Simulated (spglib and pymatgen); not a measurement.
Total pair distribution g(r) of the ideal crystal, all pairs weighted alike, broadened by a Gaussian of σ = 0.08 Å:

```csv
r (Å),g(r)
1.2,0.00
1.3,0.06
1.4,0.88
1.5,3.04
1.6,2.35
1.7,0.42
1.8,0.33
1.9,1.55
2.0,1.76
2.1,0.46
2.2,0.03
2.3,0.07
2.4,0.74
2.5,1.82
2.6,1.25
2.7,1.46
2.8,1.89
2.9,0.63
3.0,0.05
3.1,0.01
3.2,0.11
3.3,0.45
3.4,0.71
3.5,0.68
3.6,1.03
3.7,1.11
3.8,1.29
3.9,1.25
4.0,0.99
4.1,1.19
4.2,1.59
4.3,1.43
4.4,1.05
4.5,0.96
4.6,1.32
4.7,1.21
4.8,0.79
4.9,0.62
5.0,0.98
5.1,1.59
5.2,1.43
5.3,1.14
5.4,0.96
5.5,0.81
5.6,0.76
5.7,0.76
5.8,0.83
5.9,0.84
6.0,0.90
```

To which candidate does the pair distribution belong?
A. NdTaTiO6, Pna2₁ (No. 33), a = 11.1115 Å, b = 5.3873 Å, c = 7.5513 Å, α = β = γ = 90.00°
B. SrTi(PO4)2, C2/m (No. 12), a = 8.1581 Å, b = 5.2687 Å, c = 7.4558 Å, α = γ = 90.00°, β = 93.23°
C. TaTi(PO4)3, R3c, hexagonal axes (No. 161), a = b = 8.7149 Å, c = 21.9625 Å, α = β = 90.00°, γ = 120.00°

C, TaTi(PO4)3, R3c, hexagonal axes (No. 161), a = b = 8.7149 Å, c = 21.9625 Å, α = β = 90.00°, γ = 120.00°

Other candidates: SrTi(PO4)2, DFT-relaxed, Materials Project mp-1208614; NdTaTiO6, DFT-relaxed, Materials Project mp-1220116.

The structure is the DFT-relaxed one (GGA, GGA+U or r2SCAN) of Materials Project entry mp-1043735. (spglib and pymatgen; tolerance 0.01 Å.)
